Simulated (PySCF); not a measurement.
Gas-phase reaction: 2 InH + HF → InF + InH3

Energies from PySCF, thermal terms from the rigid-rotor harmonic-oscillator model, ideal gas at 1 bar. † marks an energy on the PBE0/def2-TZVP geometry and frequencies. MP2 and CCSD(T) freeze the core. All species are closed-shell singlets. In: scalar-relativistic def2 core potential, no spin-orbit coupling. InH, InH3: computed as isolated molecules; such fragments, hydroxides, amides, oligomers or adducts are transient or little studied in the gas. MP2 isn't extrapolated to the basis-set limit; its ΔH°(298 K) is -164.6 kJ in def2-SVP and -152.3 kJ in def2-TZVPP. CCSD(T) isn't extrapolated to the basis-set limit; its ΔH°(298 K) is -143.8 kJ in def2-SVP and -146.9 kJ in def2-TZVPP. The harmonic model lacks anharmonicity and excited electronic states, which grow with temperature; levels with a mode under 35 cm⁻¹ are left out.

```csv
level,"ΔE electronic, kJ","ΔH°(298 K), kJ","ΔS°(298 K), J/K","ΔG°(1000 K), kJ"
BLYP/def2-TZVP†,-142,-143,-124,-19
CCSD(T)/def2-TZVPP†,-146,-147,-124,-23
HF/def2-TZVP†,-136,-137,-124,-13
MP2/def2-TZVPP†,-151,-152,-124,-28
PBE/def2-TZVP†,-158,-159,-124,-35
LDA/def2-TZVP†,-189,-190,-124,-66
ωB97X-V/def2-TZVP†,-179,-180,-124,-56
```
ΔH° is lowest at LDA/def2-TZVP† and highest at HF/def2-TZVP†. No reference value is set beside these.
